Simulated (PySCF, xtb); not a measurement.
F3Si, SMILES F[Si](F)F (connectivity only; charge and spin as stated), charge +1, multiplicity 1.

Harmonic wavenumbers (cm⁻¹) from GFN2-xTB (xtb 6.7.1) at its own minimum, in rising order: 189, 189, 305, 865, 1199, 1200.

What does PBE-D3(BJ)/def2-TZVP (PySCF) give at its own minimum? (Estimate from the structure and the level; the computed values follow.)

295, 295, 331, 817, 1145, 1145. Paired by order, the mean absolute difference is 66 cm⁻¹ and the zero-point energies are 5.6 and 5.8 kcal/mol.
